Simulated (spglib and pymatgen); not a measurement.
Space group P6₃/mcm (No. 193); a = 9.7869 Å, b = 9.7869 Å, c = 7.1663 Å, α = 90.00°, β = 90.00°, γ = 120.00°

```tsv
atom	site	symmetry	x	y	z
La	6g	m2m	0.2779	0.2779	0.7500
La	4d	3.2	0.3333	0.6667	0.0000
Sn	6g	m2m	0.3847	0.3847	0.2500
I	2b	-3.m	0.0000	0.0000	0.0000
```

Q: How many optical modes are there at Γ, of which symmetry, and which show in IR and Raman spectra?

A: Point group 6/mmm, 18 atoms in the primitive cell, 54 modes. Γ = 2A1g + 3A2g + B1g + 2B2g + 3E1g + 5E2g + 4A2u + 4B1u + 2B2u + 6E1u + 4E2u. Acoustic: A2u + E1u. IR active: 3A2u + 5E1u. Raman active: 2A1g + 3E1g + 5E2g. Silent: 3A2g + B1g + 2B2g + 4B1u + 2B2u + 4E2u. (Labels as in phonopy's character tables, standard setting.)

Coordinates from mp-30211 of the Materials Project (computed, not measured). Worked out with spglib and pymatgen to 0.01 Å.
